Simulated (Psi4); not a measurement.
H4BClO2SSi, singlet, at a GFN2-xTB geometry, atoms displaced at random by about 0.03 Å a coordinate; Psi4 with B3LYP/STO-3G, gradient.

Here is a job for Psi4.
```
memory 2 GB

molecule mol {
0 1
Si    1.213101   -0.605667    0.372405
Cl    1.659808   -0.221037   -1.523225
S    -0.190014    0.680756    1.207523
B    -1.635453    0.319643    0.247792
O    -2.799351    0.908759    0.320209
O    -1.406572   -0.723042   -0.651863
H     0.783846   -2.026287    0.518612
H     2.448087   -0.345882    1.205126
H    -2.877651    1.596293    0.977831
H    -2.175743   -1.011081   -1.110603
symmetry c1
no_reorient
no_com
}

set {
  basis sto-3g
  reference rks
}

gradient('b3lyp')
print_variables()
```

What the program printed (banner, timings and long lists left out):

```
gradient() will perform analytic gradient computation.

   => Loading Basis Set <=

    Name: STO-3G
    Role: ORBITAL
    Keyword: BASIS

         ---------------------------------------------------------
                                   SCF
               by Justin Turney, Rob Parrish, Andy Simmonett
                          and Daniel G. A. Smith
                              RKS Reference
         ---------------------------------------------------------

  ==> Geometry <==

    Molecular point group: c1
    Full point group: C1

    Geometry (in Angstrom), charge = 0, multiplicity = 1:

       Center              X                  Y                   Z               Mass
    ------------   -----------------  -----------------  -----------------  -----------------
         SI           1.213101000000    -0.605667000000     0.372405000000    27.976926534650
         CL           1.659808000000    -0.221037000000    -1.523225000000    34.968852682000
         S           -0.190014000000     0.680756000000     1.207523000000    31.972071174400
         B           -1.635453000000     0.319643000000     0.247792000000    11.009305360000
         O           -2.799351000000     0.908759000000     0.320209000000    15.994914619570
         O           -1.406572000000    -0.723042000000    -0.651863000000    15.994914619570
         H            0.783846000000    -2.026287000000     0.518612000000     1.007825032230
         H            2.448087000000    -0.345882000000     1.205126000000     1.007825032230
         H           -2.877651000000     1.596293000000     0.977831000000     1.007825032230
         H           -2.175743000000    -1.011081000000    -1.110603000000     1.007825032230

  Running in c1 symmetry.

  Rotational constants: A =      0.11206  B =      0.03928  C =      0.03278 [cm^-1]
  Rotational constants: A =   3359.52458  B =   1177.73418  C =    982.72720 [MHz]
  Nuclear repulsion =  434.417042312791693

  Charge       = 0
  Multiplicity = 1
  Electrons    = 72
  Nalpha       = 36
  Nbeta        = 36

  ==> Algorithm <==

  SCF Algorithm Type is DF.
  DIIS enabled.
  MOM disabled.
  Fractional occupation disabled.
  Guess Type is SAD.
  Energy threshold   = 1.00e-08
  Density threshold  = 1.00e-08
  Integral threshold = 1.00e-12

  ==> Primary Basis <==

  Basis Set: STO-3G
    Blend: STO-3G
    Number of shells: 28
    Number of basis functions: 46
    Number of Cartesian functions: 46
    Spherical Harmonics?: true
    Max angular momentum: 1

  ==> DFT Potential <==

   => LibXC <=

    Version 7.1.2
    S. Lehtola, C. Steigemann, M. J. T. Oliveira, and M. A. L. Marques,  SoftwareX 7, 1–5 (2018) (10.1016/j.softx.2017.11.002)

   => Composite Functional: B3LYP <=

    B3LYP Hyb-GGA Exchange-Correlation Functional

    P. J. Stephens, F. J. Devlin, C. F. Chabalowski, and M. J. Frisch,  J. Phys. Chem. 98, 11623 (1994) (10.1021/j100096a001)

    Deriv               =              1
    GGA                 =           TRUE
    Meta                =          FALSE

    Exchange Hybrid     =           TRUE
    MP2 Hybrid          =          FALSE

   => Exchange Functionals <=

    0.0800   Slater exchange
    0.7200         Becke 88

   => Exact (HF) Exchange <=

    0.2000               HF

   => Correlation Functionals <=

    0.1900   Vosko, Wilk & Nusair (VWN5_RPA)
    0.8100   Lee, Yang & Parr

   => LibXC Density Thresholds  <==

    XC_HYB_GGA_XC_B3LYP:  1.00E-15

   => Molecular Quadrature <=

    Radial Scheme          =       TREUTLER
    Pruning Scheme         =           NONE
    Nuclear Scheme         =       TREUTLER

    Blocking Scheme        =         OCTREE
    BS radius alpha        =              1
    Pruning alpha          =              1
    Radial Points          =             75
    Spherical Points       =            302
    Total Points           =         209062
    Total Blocks           =           1619
    Max Points             =            256
[...]
  @DF-RKS Final Energy: -1310.57533269292526
    Total Energy =                      -1310.5753326929252580
[...]
         O           -2.799351000000     0.908759000000     0.320209000000    15.994914619570
         O           -1.406572000000    -0.723042000000    -0.651863000000    15.994914619570
         H            0.783846000000    -2.026287000000     0.518612000000     1.007825032230
         H            2.448087000000    -0.345882000000     1.205126000000     1.007825032230
         H           -2.877651000000     1.596293000000     0.977831000000     1.007825032230
         H           -2.175743000000    -1.011081000000    -1.110603000000     1.007825032230

  Nuclear repulsion =  434.417042312791693

  ==> Basis Set <==

  Basis Set: STO-3G
    Blend: STO-3G
    Number of shells: 28
    Number of basis functions: 46
    Number of Cartesian functions: 46
    Spherical Harmonics?: true
    Max angular momentum: 1

  ==> DFJKGrad: Density-Fitted SCF Gradients <==

    Gradient:                    1
    J tasked:                  Yes
    K tasked:                  Yes
    wK tasked:                  No
    Integrals threads:           1
    Schwarz Cutoff:          1E-12
    Fitting Condition:       1E-10

   => Auxiliary Basis Set <=

  Basis Set: (STO-3G AUX)
    Blend: DEF2-UNIVERSAL-JKFIT
    Number of shells: 213
    Number of basis functions: 685
    Number of Cartesian functions: 820
    Spherical Harmonics?: true
    Max angular momentum: 4

  ==> DFT Potential <==

   => LibXC <=

    Version 7.1.2
    S. Lehtola, C. Steigemann, M. J. T. Oliveira, and M. A. L. Marques,  SoftwareX 7, 1–5 (2018) (10.1016/j.softx.2017.11.002)

   => Composite Functional: B3LYP <=

    B3LYP Hyb-GGA Exchange-Correlation Functional

    P. J. Stephens, F. J. Devlin, C. F. Chabalowski, and M. J. Frisch,  J. Phys. Chem. 98, 11623 (1994) (10.1021/j100096a001)

    Deriv               =              1
    GGA                 =           TRUE
    Meta                =          FALSE

    Exchange Hybrid     =           TRUE
    MP2 Hybrid          =          FALSE

   => Exchange Functionals <=

    0.0800   Slater exchange
    0.7200         Becke 88

   => Exact (HF) Exchange <=

    0.2000               HF

   => Correlation Functionals <=

    0.1900   Vosko, Wilk & Nusair (VWN5_RPA)
    0.8100   Lee, Yang & Parr

   => LibXC Density Thresholds  <==

    XC_HYB_GGA_XC_B3LYP:  1.00E-15

   => Molecular Quadrature <=

    Radial Scheme          =       TREUTLER
    Pruning Scheme         =           NONE
    Nuclear Scheme         =       TREUTLER

    Blocking Scheme        =         OCTREE
    BS radius alpha        =              1
    Pruning alpha          =              1
    Radial Points          =             75
    Spherical Points       =            302
    Total Points           =         209062
    Total Blocks           =           1619
    Max Points             =            256
    Max Functions          =             41
    Weights Tolerance      =       1.00E-15

  -Total Gradient:
     Atom            X                  Y                   Z
    ------   -----------------  -----------------  -----------------
       1       -0.007233185582     0.035612733858    -0.077684324573
       2       -0.016823070274    -0.011057323212     0.064576656255
       3       -0.003834318692    -0.030036801283    -0.027661371202
       4       -0.051949551932     0.050817751599     0.025317503525
       5        0.058602965147     0.018829935253     0.042159908092
       6       -0.070641187664    -0.030207927944    -0.048177360229
       7       -0.009478049318    -0.016428242457     0.004548786021
       8        0.020206886458     0.008013434668     0.017505162131
       9        0.003286568658    -0.046686582208    -0.044666348468
      10        0.078012445987     0.021358238086     0.043923364185

  Variable Map:
  ----------------------------------------------------------------------------
[...]
  Array Variable Map:
  ----------------------------------------------------------------------------
[...]
[...]
```
